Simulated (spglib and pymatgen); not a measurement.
## LiCrSnO4 in Imma

Space group Imma (No. 74); a = 5.9370 Å, b = 6.2212 Å, c = 8.5326 Å, α = 90.00°, β = 90.00°, γ = 90.00°

```
atom  site  symmetry       x       y       z
----  ----  --------  ------  ------  ------
Li      4e       mm2  0.0000  0.2500  0.3734
Cr      4d     .2/m.  0.2500  0.2500  0.7500
Sn      4a     2/m..  0.0000  0.0000  0.0000
O       8h       m..  0.0000  0.5322  0.2404
O       8i       .m.  0.2339  0.7500  0.0129
```

Problem. How many optical modes are there at Γ, of which symmetry, and which show in IR and Raman spectra?

Solution. Point group mmm, 14 atoms in the primitive cell, 42 modes. Γ = 5Ag + 2B1g + 4B2g + 4B3g + 4Au + 9B1u + 7B2u + 7B3u. Acoustic: B1u + B2u + B3u. IR active: 8B1u + 6B2u + 6B3u. Raman active: 5Ag + 2B1g + 4B2g + 4B3g. Silent: 4Au. (Labels as in phonopy's character tables, standard setting.)

The structure is the DFT-relaxed one (GGA, GGA+U or r2SCAN) of Materials Project entry mp-756864. Analysis: spglib and pymatgen, 0.01 Å.
